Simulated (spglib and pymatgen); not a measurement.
Space group I4/mcm (No. 140); a = 8.0654 Å, b = 8.0654 Å, c = 12.9983 Å, α = 90.00°, β = 90.00°, γ = 90.00°

```
atom  site  symmetry       x       y       z
----  ----  --------  ------  ------  ------
Ho      4c     4/m..  0.0000  0.0000  0.0000
Ho     16l       ..m  0.1542  0.3458  0.1394
Bi      4a       422  0.0000  0.0000  0.2500
Au      8h      m.2m  0.3617  0.1383  0.0000
```

**Question.** Do the factor-group analysis of the Γ-point phonons.

**Answer.** Point group 4/mmm, 16 atoms in the primitive cell, 48 modes. Γ = 3A1g + 3A2g + 2B1g + 3B2g + 5Eg + 2A1u + 5A2u + 3B1u + B2u + 8Eu. Acoustic: A2u + Eu. IR active: 4A2u + 7Eu. Raman active: 3A1g + 2B1g + 3B2g + 5Eg. Silent: 3A2g + 2A1u + 3B1u + B2u. (Labels as in phonopy's character tables, standard setting.)

Structure: Materials Project mp-1188851, relaxed with DFT. By spglib and pymatgen, symprec 0.01 Å.
